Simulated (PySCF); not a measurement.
Gas-phase reaction: 2 Si₂H₅ + H₂ → 4 SiH₃

Method: PySCF energies (xtb for GFN2) plus ideal-gas RRHO corrections (1 bar). † marks an energy on the PBE0/def2-TZVP geometry and frequencies; other levels use their own. MP2 freezes the core. Open shells (unrestricted): Si₂H₅ (multiplicity 2), SiH₃ (multiplicity 2); the rest are closed-shell singlets. GFN2 has no spin-polarisation term. Si₂H₅: computed as isolated molecules; such fragments, hydroxides, amides, oligomers or adducts are transient or little studied in the gas. MP2 isn't extrapolated to the basis-set limit; its ΔH°(298 K) is 286.1 kJ in def2-SVP and 314.3 kJ in def2-TZVPP. The harmonic model lacks anharmonicity and excited electronic states, which grow with temperature; levels with a mode under 35 cm⁻¹ are left out. Internal rotation in Si₂H₅ is treated as a harmonic vibration of one conformer, which makes the entropy rough.

ΔH° and ΔS° at 298 K: GFN2-xTB 257 kJ, 152 J/K; MP2/def2-SVP† 286 kJ, 154 J/K; MP2/def2-TZVPP† 314 kJ, 154 J/K.

Problem. With the heat capacities included, give log10 K (1 bar) at 600, 800, 1000, 1600, 2500 K from GFN2-xTB, MP2/def2-SVP†, MP2/def2-TZVPP†.

Solution. 
```csv
T (K),GFN2-xTB,MP2/def2-SVP†,MP2/def2-TZVPP†
600,-14.6,-17.1,-19.6
800,-9.2,-11.1,-13.0
1000,-6.0,-7.6,-9.1
1600,-1.4,-2.4,-3.3
2500,1.1,0.5,-0.1
```
